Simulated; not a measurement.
Defect: O vacancy in TeO2 (P4_12_12), charge state +2. All values below come from PBE, PAW (plane waves to 420 eV).

Settings: 48 host sites, the relaxed PBE lattice, the Γ point alone, smearing 0.01 eV, spin-restricted, no image-charge correction. Energies are static. Spin-orbit coupling is left out. The charge state is imposed; whether it is stable for some Fermi level was not computed. Forms of the defect that were not tried may lie lower.

Barriers: single points on a 2×2×2 k-point mesh shifted by half a step at the bands' geometries (they differ from the bands' own by up to 0.09 eV, and are uncertain by about as much).

Relaxed starting cell (atoms counted from 1):

```
CELL_PARAMETERS angstrom
      9.98608     0.00000     0.00000
      0.00000     9.98608     0.00000
      0.00000     0.00000     7.65697
ATOMIC_POSITIONS crystal
  Te 0.51199 0.51056 0.57622
  Te 0.48100 0.98591 0.50512
  Te 0.98546 0.48369 0.49486
  Te 0.98978 0.98593 0.49277
  Te 0.26307 0.23258 0.74868
  Te 0.26546 0.73692 0.76547
  Te 0.76678 0.22933 0.74702
  Te 0.77852 0.75088 0.74217
  Te 0.00983 0.01265 0.99057
  Te 0.01263 0.51928 0.99613
  Te 0.51751 0.01335 0.00305
  Te 0.50765 0.50617 0.02306
  Te 0.22192 0.24903 0.23160
  Te 0.23539 0.76812 0.24933
  Te 0.72707 0.26931 0.25272
  Te 0.73620 0.76649 0.25368
  O  0.37480 0.92567 0.31057
  O  0.87508 0.42699 0.30598
  O  0.87900 0.92412 0.30749
  O  0.32176 0.12237 0.55946
  O  0.34212 0.62027 0.58368
  O  0.82340 0.11944 0.55739
  O  0.82396 0.62824 0.56124
  O  0.12082 0.07346 0.80596
  O  0.12369 0.57854 0.80755
  O  0.62562 0.07371 0.81091
  O  0.60054 0.56710 0.80462
  O  0.17569 0.37042 0.05141
  O  0.17669 0.87492 0.05629
  O  0.66860 0.37770 0.05438
  O  0.67613 0.87536 0.06383
  O  0.13958 0.33365 0.42663
  O  0.12461 0.82586 0.44095
  O  0.61413 0.33201 0.43230
  O  0.62980 0.82364 0.44640
  O  0.07249 0.12060 0.19176
  O  0.07576 0.62374 0.18714
  O  0.57135 0.12813 0.19005
  O  0.56927 0.62043 0.19936
  O  0.36607 0.17151 0.94241
  O  0.36951 0.67594 0.95697
  O  0.87685 0.17219 0.93962
  O  0.87094 0.67658 0.93762
  O  0.43428 0.36906 0.70260
  O  0.42665 0.87521 0.69632
  O  0.92765 0.37197 0.68214
  O  0.93230 0.87703 0.69323
```
Cell charge +2.

End state 1 differs by these moves (Å; atoms that move under 0.08 Å are left out):

```csv
atom,element,Δx,Δy,Δz
1,Te,-0.35,-0.30,-0.59
2,Te,0.05,-0.02,-0.06
3,Te,-0.13,0.17,0.19
4,Te,-0.04,-0.04,0.07
5,Te,-0.05,0.11,-0.15
6,Te,0.02,0.00,-0.13
8,Te,-0.19,-0.14,0.14
11,Te,0.11,-0.14,0.05
12,Te,0.09,0.14,-0.14
13,Te,0.40,-0.10,-0.43
15,Te,0.08,-0.03,0.03
18,O,0.15,-0.11,0.14
20,O,-0.02,0.07,-0.06
21,O,-0.21,0.02,-0.17
22,O,0.02,0.07,0.05
24,O,-0.01,0.01,-0.09
27,O,0.26,0.11,0.06
28,O,0.09,0.10,-0.02
30,O,0.09,0.00,0.11
32,O,2.24,0.84,-0.82
34,O,0.11,-0.09,0.10
36,O,0.20,0.09,-0.18
39,O,0.04,0.10,-0.04
40,O,-0.15,0.11,0.03
41,O,0.06,0.00,-0.13
44,O,-0.16,0.03,-0.04
46,O,-0.02,0.08,0.14
```

Task: What is the computed forward and backward barriers to end state 1 (PBE, PAW)?

Result: forward 0.59 eV, backward 0.59 eV; at the saddle point atom 32 has neighbours Te at 1.91 Å. The check of the saddle point's order was inconclusive.

End state 2 differs by these moves (Å; atoms that move under 0.08 Å are left out):

```tsv
atom	element	Δx	Δy	Δz
1	Te	-0.25	-0.26	-0.46
2	Te	0.20	-0.15	-0.10
4	Te	-0.10	-0.03	0.03
5	Te	-0.07	0.09	0.19
6	Te	0.04	0.00	-0.15
8	Te	-0.16	-0.11	-0.01
9	Te	0.10	0.10	0.09
10	Te	-0.13	0.08	-0.11
12	Te	0.11	0.08	-0.18
13	Te	0.39	-0.11	0.73
15	Te	0.09	-0.01	0.02
16	Te	0.00	-0.07	-0.08
19	O	-0.09	0.02	0.00
20	O	-0.04	0.27	-0.04
21	O	-0.13	0.06	-0.20
24	O	0.07	0.07	-0.01
27	O	0.25	0.06	0.01
28	O	1.95	0.37	2.16
30	O	0.07	-0.03	0.05
32	O	-0.20	-0.18	0.20
33	O	-0.02	-0.04	-0.07
34	O	0.11	-0.09	0.11
36	O	0.10	0.15	-0.07
37	O	0.08	-0.14	-0.08
38	O	0.03	-0.08	0.05
39	O	0.07	0.05	-0.06
40	O	0.05	0.09	0.05
41	O	0.04	-0.02	-0.15
44	O	-0.08	0.11	0.03
46	O	-0.06	0.11	0.08
47	O	-0.10	-0.04	-0.03
```

Task: Give the forward and backward barriers to end state 2 at the level PBE, PAW.

Result: forward 0.70 eV, backward 0.70 eV; at the saddle point atom 28 has neighbours Te at 1.86 Å. The check of the saddle point's order was inconclusive.

End state 3 differs by these moves (Å; atoms that move under 0.08 Å are left out):

```
atom  element     Δx     Δy     Δz
----  -------  -----  -----  -----
1          Te  -0.19  -0.19  -0.78
4          Te  -0.03   0.04   0.11
5          Te  -0.14  -0.12   0.05
6          Te  -0.03  -0.03  -0.25
8          Te  -0.12  -0.14   0.05
9          Te   0.04  -0.03   0.11
12         Te  -0.19  -0.19  -0.78
13         Te   0.11   0.14   0.10
16         Te   0.14   0.11   0.10
21          O  -0.19   0.10  -0.33
23          O   0.04   0.05  -0.05
27          O   0.30  -0.02  -0.07
30          O  -0.01   0.08   0.08
31          O  -0.10  -0.15   0.06
32          O  -0.15  -0.10   0.06
34          O   0.08  -0.01   0.08
39          O  -1.90  -1.90   0.76
40          O   0.05   0.04  -0.05
41          O   0.10  -0.19  -0.33
44          O  -0.02   0.30  -0.07
```

Task: What forward and backward barriers to end state 3 does PBE, PAW give?

Result: forward 0.51 eV, backward 0.51 eV; at the saddle point atom 39 has neighbours 2 Te at 2.04 Å. The program found a first-order saddle point.
